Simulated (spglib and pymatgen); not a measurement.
# Ho(FeGe)₂: one structure

A powder of Ho(FeGe)₂ is tetragonal.

Simulated powder pattern, Mo Kα, λ = 0.71073 Å (kinematic, ideal powder, no thermal factors, no anomalous dispersion; the 18 strongest lines at most, above 1 %, up to 2θ = 45°):

| 2θ (°) | I/Imax (%) |
|---|---|
| 14.82 | 28 |
| 15.40 | 80 |
| 16.63 | 100 |
| 21.02 | 54 |
| 21.60 | 49 |
| 26.16 | 38 |
| 27.18 | 13 |
| 29.89 | 19 |
| 30.32 | 36 |
| 30.37 | 7.9 |
| 33.79 | 8.5 |
| 34.40 | 23 |
| 37.18 | 9.1 |
| 37.23 | 16 |
| 40.14 | 9.5 |
| 41.21 | 9.4 |
| 43.10 | 11 |
| 43.14 | 9.3 |

Problem. Assign Miller indices and find the cell.

Solution. Centring I, a = b = 3.897 Å, c = 10.853 Å, α = β = γ = 90.00°. Lines: 14.82° (110), 15.40° (103), 16.63° (112), 21.02° (200), 21.60° (105), 26.16° (213), 27.18° (116), 29.89° (220), 30.32° (215), 30.37° (008), 33.79° (303), 34.40° (312), 37.18° (305), 37.23° (208), 40.14° (323), 41.21° (1 1 10), 43.10° (325), 43.14° (228). The structure behind the pattern has space group I4/mmm (No. 139); the lines alone need not fix it.

Coordinates from mp-3065 of the Materials Project (computed, not measured). By spglib and pymatgen, symprec 0.01 Å.
